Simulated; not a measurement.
The lowest singlet and triplet of C2H2 (SMILES [C]=C); geometries from B3LYP-D3(BJ)/def2-TZVP, each state relaxed from the structure named, with no frequency check.
Singlet at the triplet's geometry (charge 0, multiplicity 1):
```xyz
4

C      0.829    -0.009     0.000
C     -0.480     0.005     0.000
H     -1.036     0.945    -0.001
H     -1.057    -0.921     0.000
```

A positive gap puts the triplet lower; no zero-point energy. R- takes a restricted singlet. U- takes an unrestricted singlet (broken symmetry where lower, unprojected). The triplet is unrestricted in single-reference levels.

Correlated levels freeze the cores.

Codes used: the program with Gaussian orbitals. Values without a source in brackets are computed.

**Question.** What gap E(singlet) − E(triplet), vertical, at the triplet's geometry does U-CCSD/cc-pVTZ (spin-contaminated) give?

**Answer.** -186 kJ/mol

**Question.** Give the gap E(singlet) − E(triplet), vertical, at the triplet's geometry at the level R-CCSD/cc-pVDZ.

**Answer.** -176 kJ/mol

**Question.** Predict the gap E(singlet) − E(triplet), vertical, at the triplet's geometry from U-CCSD(T)/cc-pVQZ (spin-contaminated).

**Answer.** -194 kJ/mol

Doubts at one or more of the structures used: a restricted determinant that unrestricted orbitals would lower (R-CCSD/cc-pVDZ); a spin-contaminated determinant (R-CCSD/cc-pVDZ); T1 above 0.05 (R-CCSD/cc-pVDZ, U-CCSD/cc-pVTZ (spin-contaminated), U-CCSD(T)/cc-pVQZ (spin-contaminated)).
